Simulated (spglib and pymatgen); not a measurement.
BaSO4: one structure

This cell was written in a non-standard basis with a shifted origin.

```
CELL_PARAMETERS angstrom
      0.00000     7.07576     8.00693
      6.28511     0.00000     0.00000
      6.28511     7.07576     0.00000
ATOMIC_POSITIONS crystal
  Ba 0.15416 0.57000 0.71022
  Ba 0.42364 0.67274 0.10748
  Ba 0.65416 0.84068 0.37696
  Ba 0.92364 0.27690 0.44074
  O  0.51406 0.07405 0.13521
  O  0.06374 0.02677 0.68249
  O  0.94140 0.89988 0.04573
  O  0.80948 0.44753 0.84997
  O  0.44140 0.08528 0.46697
  O  0.69520 0.35719 0.71087
  O  0.56374 0.20307 0.58553
  O  0.13640 0.70152 0.35073
  O  0.88260 0.46123 0.10683
  O  0.76832 0.82977 0.96773
  O  0.63640 0.67364 0.77197
  O  0.19520 0.13557 0.29423
  O  0.26832 0.80923 0.89113
  O  0.30948 0.27379 0.92657
  O  0.01406 0.05643 0.23217
  O  0.38260 0.40633 0.52347
  S  0.16591 0.04669 0.19602
  S  0.41189 0.12103 0.62168
  S  0.66591 0.38749 0.86766
  S  0.91189 0.80511 0.95004
```

Q: Determine the space group and list the independent atoms.

A: Orthorhombic, point group 222, Pearson symbol oP24; the primitive cell holds 24 atoms. Sites, in one of the equivalent choices of origin:

Space group P2₁2₁2₁ (No. 19); a = 6.2851 Å, b = 7.0758 Å, c = 8.0069 Å, α = 90.00°, β = 90.00°, γ = 90.00°

```tsv
atom	site	symmetry	x	y	z
Ba	4a	1	0.2187	0.4166	0.1347
S	4a	1	0.2438	0.0858	0.6230
O	4a	1	0.2014	0.2117	0.4794
O	4a	1	0.2897	0.2015	0.7748
O	4a	1	0.0691	0.0417	0.0937
O	4a	1	0.4467	0.0394	0.1525
```

Coordinates from mp-1190568 of the Materials Project (computed, not measured). Worked out with spglib and pymatgen to 0.01 Å.
